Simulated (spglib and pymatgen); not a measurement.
Lu(Al₅Os)₂: a form to analyse

This cell was written in a non-standard basis with a shifted origin.

```cif
data_Al20Lu2Os4
_chemical_formula_sum 'Al20 Lu2 Os4'
_space_group_name_H-M_alt 'P 1'
_space_group_IT_number 1
_cell_length_a 6.79653
_cell_length_b 11.31707
_cell_length_c 9.04894
_cell_angle_alpha 36.910
_cell_angle_beta 90.000
_cell_angle_gamma 94.045
loop_
_space_group_symop_operation_xyz
  'x, y, z'
loop_
_atom_site_label
_atom_site_type_symbol
_atom_site_fract_x
_atom_site_fract_y
_atom_site_fract_z
_atom_site_occupancy
Al1 Al 0.94080 0.71037 0.88490 1
Al2 Al 0.57637 0.77248 0.67338 1
Al3 Al 0.71936 0.93181 0.21730 1
Al4 Al 0.31960 0.77987 0.41599 1
Al5 Al 0.94907 0.14070 0.80516 1
Al6 Al 0.31221 0.03664 0.90922 1
Al7 Al 0.47154 0.17963 0.46948 1
Al8 Al 0.24183 0.97074 0.47512 1
Al9 Al 0.94080 0.71037 0.58608 1
Al10 Al 0.25010 0.40107 0.39538 1
Al11 Al 0.71936 0.93181 0.81080 1
Al12 Al 0.87130 0.33157 0.36429 1
Al13 Al 0.25010 0.40107 0.69420 1
Al14 Al 0.87869 0.07480 0.37106 1
Al15 Al 0.51047 0.70210 0.24376 1
Al16 Al 0.87130 0.33157 0.86429 1
Al17 Al 0.61453 0.33896 0.60690 1
Al18 Al 0.31960 0.77987 0.91599 1
Al19 Al 0.47154 0.17963 0.06298 1
Al20 Al 0.68043 0.40934 0.03652 1
Lu1 Lu 0.96425 0.68692 0.25894 1
Lu2 Lu 0.22665 0.42452 0.02134 1
Os1 Os 0.09545 0.05572 0.64014 1
Os2 Os 0.09545 0.05572 0.14014 1
Os3 Os 0.59545 0.55572 0.64014 1
Os4 Os 0.59545 0.55572 0.14014 1
```

Problem. Reduce this cell to its standard setting and name the space group.

Solution. Orthorhombic, point group mmm, Pearson symbol oS52; the primitive cell holds 26 atoms. Sites, in one of the equivalent choices of origin:

Space group Cmcm (No. 63); a = 9.030 Å, b = 10.161 Å, c = 9.049 Å, α = β = γ = 90.00°

```tsv
atom	site	symmetry	x	y	z
Lu	4c	m2m	0.0000	0.1312	0.7500
Al	8g	..m	0.1512	0.3679	0.2500
Al	8f	m..	0.0000	0.6239	0.0467
Al	8g	..m	0.2807	0.1343	0.2500
Al	8f	m..	0.0000	0.1546	0.1006
Al	8e	2..	0.2241	0.0000	0.0000
Os	8d	-1	0.2500	0.2500	0.0000
```

Structure: Materials Project mp-1192563, relaxed with DFT. Analysis: spglib and pymatgen, 0.01 Å.
